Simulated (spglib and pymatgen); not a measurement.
Film: CoSbS, Pmn2₁ (No. 31), a = 3.6236 Å, b = 4.8380 Å, c = 5.8132 Å, α = β = γ = 90.00°.

Substrate: MgO, Fm-3m (No. 225), a = b = c = 4.1940 Å, α = β = γ = 90.00°; face (111).

Question: Find a small coincidence cell for low-index faces of CoSbS on MgO (111), and its misfit.

Answer: One answer among several that fit: lattice matching after Zur and McGill, cells up to 250 Å², about 3 % in length and 1 % in angle, strain as put on the film; geometry alone, chemistry at the interface ignored.

```tsv
film face	film meshes	substrate meshes	area (Å²)	side 1 (Å)	side 2 (Å)	angle (°)	strain 1 (%)	strain 2 (%)
(100)	none	–	–	–	–	–	–	–
(010)	7	20	152.3	5.93	25.68	90.0	+2.0	+1.3
(001)	7	16	121.9	5.93	20.76	81.8	-1.9	+1.2
(110)	5	24	182.8	5.93	30.82	90.0	+2.0	+2.0
```

MgO: Coordinates from mp-1265 of the Materials Project (computed, not measured).

Structure: Materials Project mp-4962, relaxed with DFT. Worked out with spglib and pymatgen to 0.01 Å.
